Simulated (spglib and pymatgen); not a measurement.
This cell was written in a non-standard basis with a shifted origin.

```
Cs2Cu3SnF12
1.0
   -3.60538     2.08157     6.99627
    0.00000     0.00000    20.98882
    3.60538     2.08157     6.99627
Cs Cu F Sn
2 3 12 1
Cartesian
 -0.45312   2.06467  17.14800
 -0.45312   2.06467  12.67948
  3.15226   2.06467  14.91374
  1.34957   3.10545  28.90629
  1.34957   1.02388  21.91002
 -1.87523   2.88572  21.58924
 -1.89639   2.89794  26.52825
 -0.45312   3.73121  24.28826
 -1.89639   1.23139  24.28826
  0.96898   1.24361   8.23846
  0.99015   1.23139  24.28826
 -0.45312   3.70678  29.22707
 -0.45312   0.39812   5.53923
 -0.45312   0.42256  21.58924
  0.96898   2.88572  21.58924
  0.99015   2.89794  26.52825
 -1.87523   1.24361   8.23846
 -0.45312   2.06467  25.40815
```

Problem. Reduce this cell to its standard setting and name the space group.

Solution. Trigonal, point group -3m, Pearson symbol hR18; the primitive cell holds 18 atoms. Sites, in one of the equivalent choices of origin:

Space group R-3m, hexagonal axes (No. 166); a = b = 7.2108 Å, c = 20.9888 Å, α = β = 90.00°, γ = 120.00°

```json
[
 {"atom": "Cs", "site": "6c", "symmetry": "3m", "x": "0.0000", "y": "0.0000", "z": "0.1064"},
 {"atom": "Cu", "site": "9e", "symmetry": ".2/m", "x": "0.0000", "y": "0.5000", "z": "0.0000"},
 {"atom": "Sn", "site": "3b", "symmetry": "-3m", "x": "0.0000", "y": "0.0000", "z": "0.5000"},
 {"atom": "F", "site": "18h", "symmetry": ".m", "x": "0.4037", "y": "0.2019", "z": "0.0153"},
 {"atom": "F", "site": "18h", "symmetry": ".m", "x": "0.0665", "y": "0.5332", "z": "0.1133"}
]
```

The structure is the DFT-relaxed one (GGA, GGA+U or r2SCAN) of Materials Project entry mp-1106088. Analysis: spglib and pymatgen, 0.01 Å.
